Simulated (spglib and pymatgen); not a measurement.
Space group C2/m (No. 12); a = 8.4368 Å, b = 8.6352 Å, c = 10.6751 Å, α = 90.00°, β = 101.61°, γ = 90.00°

```csv
atom,site,symmetry,x,y,z
Ce,8j,1,0.0849,0.2487,0.3364
Al,4i,m,0.3004,0.5000,0.1986
Ge,4i,m,0.1472,0.0000,0.5622
Ge,4i,m,0.3614,0.0000,0.4155
Ge,8j,1,0.2796,0.2146,0.1161
Ge,4i,m,0.0673,0.0000,0.1161
Ge,4i,m,0.4918,0.0000,0.1164
```

Compute the powder pattern for neutron radiation (λ = 1.5401 Å).

Simulated powder pattern, neutron, λ = 1.5401 Å (kinematic, ideal powder, no thermal factors, coherent scattering alone; the 30 strongest lines at most, above 1 %, up to 2θ = 90°):

```json
[
 {"2θ (°)": "8.45", "d (Å)": "10.457", "I/Imax (%)": "20", "hkl": "(001)"},
 {"2θ (°)": "29.87", "d (Å)": "2.987", "I/Imax (%)": "25", "hkl": "(-2 2 1)"},
 {"2θ (°)": "29.90", "d (Å)": "2.985", "I/Imax (%)": "25", "hkl": "(220)"},
 {"2θ (°)": "32.26", "d (Å)": "2.772", "I/Imax (%)": "100", "hkl": "(-2 2 2)"},
 {"2θ (°)": "32.32", "d (Å)": "2.766", "I/Imax (%)": "98", "hkl": "(221)"},
 {"2θ (°)": "32.99", "d (Å)": "2.712", "I/Imax (%)": "22", "hkl": "(023)"},
 {"2θ (°)": "34.26", "d (Å)": "2.614", "I/Imax (%)": "62", "hkl": "(004)"},
 {"2θ (°)": "36.64", "d (Å)": "2.450", "I/Imax (%)": "36", "hkl": "(-2 2 3)"},
 {"2θ (°)": "36.73", "d (Å)": "2.444", "I/Imax (%)": "39", "hkl": "(222)"},
 {"2θ (°)": "41.80", "d (Å)": "2.159", "I/Imax (%)": "82", "hkl": "(040)"},
 {"2θ (°)": "42.83", "d (Å)": "2.109", "I/Imax (%)": "76", "hkl": "(-4 0 1)"},
 {"2θ (°)": "47.69", "d (Å)": "1.905", "I/Imax (%)": "21", "hkl": "(331)"},
 {"2θ (°)": "49.26", "d (Å)": "1.848", "I/Imax (%)": "28", "hkl": "(-3 3 3)"},
 {"2θ (°)": "49.38", "d (Å)": "1.843", "I/Imax (%)": "48", "hkl": "(-2 2 5)"},
 {"2θ (°)": "49.52", "d (Å)": "1.839", "I/Imax (%)": "51", "hkl": "(224)"},
 {"2θ (°)": "55.11", "d (Å)": "1.665", "I/Imax (%)": "39", "hkl": "(044)"},
 {"2θ (°)": "56.06", "d (Å)": "1.639", "I/Imax (%)": "19", "hkl": "(403)"},
 {"2θ (°)": "61.38", "d (Å)": "1.509", "I/Imax (%)": "67", "hkl": "(-4 4 1)"},
 {"2θ (°)": "62.60", "d (Å)": "1.482", "I/Imax (%)": "24", "hkl": "(-2 4 5)"},
 {"2θ (°)": "62.72", "d (Å)": "1.480", "I/Imax (%)": "25", "hkl": "(244)"},
 {"2θ (°)": "70.33", "d (Å)": "1.337", "I/Imax (%)": "20", "hkl": "(-2 6 2)"},
 {"2θ (°)": "70.36", "d (Å)": "1.337", "I/Imax (%)": "20", "hkl": "(261)"},
 {"2θ (°)": "71.76", "d (Å)": "1.314", "I/Imax (%)": "18", "hkl": "(-6 2 3)"},
 {"2θ (°)": "83.02", "d (Å)": "1.162", "I/Imax (%)": "22", "hkl": "(009)"},
 {"2θ (°)": "83.44", "d (Å)": "1.157", "I/Imax (%)": "20", "hkl": "(623)+(-7 1 4)"},
 {"2θ (°)": "84.96", "d (Å)": "1.140", "I/Imax (%)": "20", "hkl": "(-2 2 9)"},
 {"2θ (°)": "85.16", "d (Å)": "1.138", "I/Imax (%)": "22", "hkl": "(228)"},
 {"2θ (°)": "87.88", "d (Å)": "1.110", "I/Imax (%)": "27", "hkl": "(371)+(066)"},
 {"2θ (°)": "89.06", "d (Å)": "1.098", "I/Imax (%)": "19", "hkl": "(-3 7 3)"},
 {"2θ (°)": "89.15", "d (Å)": "1.097", "I/Imax (%)": "21", "hkl": "(-6 4 5)+(157)"}
]
```

Coordinates from mp-1105912 of the Materials Project (computed, not measured). (spglib and pymatgen; tolerance 0.01 Å.)
